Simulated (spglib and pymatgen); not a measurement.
Sr(GeRu)2 in I4/mmm

Space group I4/mmm (No. 139); a = b = 4.3217 Å, c = 10.3343 Å, α = β = γ = 90.00°

| atom | site | symmetry | x | y | z |
|---|---|---|---|---|---|
| Sr | 2a | 4/mmm | 0.0000 | 0.0000 | 0.0000 |
| Ge | 4e | 4mm | 0.0000 | 0.0000 | 0.3578 |
| Ru | 4d | -4m2 | 0.0000 | 0.5000 | 0.2500 |

The cell is strained by -2 % along [111]; perpendicular directions and fractional coordinates are kept.

### Question
What space group results, and how do the sites split?

### Answer
Monoclinic, point group 2/m (order 4, from 16), Pearson symbol mS10. Geometry alone; nothing is said of energy. Sites in one of the equivalent settings:

Space group C2/m (No. 12); a = 6.0803 Å, b = 6.1118 Å, c = 5.8831 Å, α = 90.00°, β = 120.10°, γ = 90.00°

```
atom  site  symmetry       x       y       z
----  ----  --------  ------  ------  ------
Sr      2a       2/m  0.0000  0.0000  0.0000
Ge      4i         m  0.1422  0.5000  0.2844
Ru      4h         2  0.5000  0.2500  0.5000
```

Coordinates from mp-19787 of the Materials Project (computed, not measured). By spglib and pymatgen, symprec 0.01 Å.
